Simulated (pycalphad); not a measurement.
Source of the numbers: pycalphad with the COST 507 light-alloy database (1999); pressure 1 atm. The database dates from 1999; later assessments differ in places, in temperatures and in the compounds included. Diffusion is slow at the low end, where real alloys seldom reach equilibrium.

# Cr-23.9Cu (at.%): equilibrium cooling sequence

| T (K) | phases above | phases below |
|---|---|---|
| 1956.5 | liquid | bcc + liquid |
| 1345 ± 5 | bcc + liquid | bcc + fcc |

Changes were sought between steps of 40 K, so a narrower field can be missed.
